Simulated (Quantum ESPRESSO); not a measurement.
Rb$_{2}$YTlBr$_{6}$, space group Fm-3m (No. 225):

```
Rb2TlYBr6
1.0
    0.00000     5.99327     5.99327
    5.99327     0.00000     5.99327
    5.99327     5.99327     0.00000
Rb Y Tl Br
2 1 1 6
Cartesian
  8.98991   8.98991   8.98991
  2.99664   2.99664   2.99664
  0.00000   0.00000   0.00000
  5.99327   5.99327   5.99327
  2.79718   5.99327   5.99327
  9.18936   5.99327   5.99327
  5.99327   2.79718   5.99327
  5.99327   9.18936   5.99327
  5.99327   5.99327   2.79718
  5.99327   5.99327   9.18936
```
The cell comes from the Materials Project (a computed structure). It is Rb2YTlBr6 in Fm-3m; whether this form has been observed was not checked. Stability against distortions was not tested. The run has no spin polarisation.

| site | Wyckoff letter | site symmetry |
|---|---|---|
| Rb | c | -43m |
| Y | a | m-3m |
| Tl | b | m-3m |
| Br | e | 4mm |

Cores are frozen. Against all-electron runs on small test molecules, this scheme's |Vzz| missed by −5 % on Br.

Task: Where does symmetry force the field gradient to vanish or to be axial, and what does a PBE PAW density (pw.x of a modified build of Quantum ESPRESSO, JTH datasets) with the all-electron reconstruction of Petrilli and co-workers give?

Result: 
```json
[
 {"site": "Rb", "by symmetry": "vanishes (cubic site)", "Vzz (a.u.)": "0", "η_Q": "–"},
 {"site": "Y", "by symmetry": "vanishes (cubic site)", "Vzz (a.u.)": "0", "η_Q": "–"},
 {"site": "Tl", "by symmetry": "vanishes (cubic site)", "Vzz (a.u.)": "0", "η_Q": "–"},
 {"site": "Br", "by symmetry": "axial, η = 0 (an axis of order 3 or more)", "Vzz (a.u.)": "1.069", "η_Q": "0.00"}
]
```
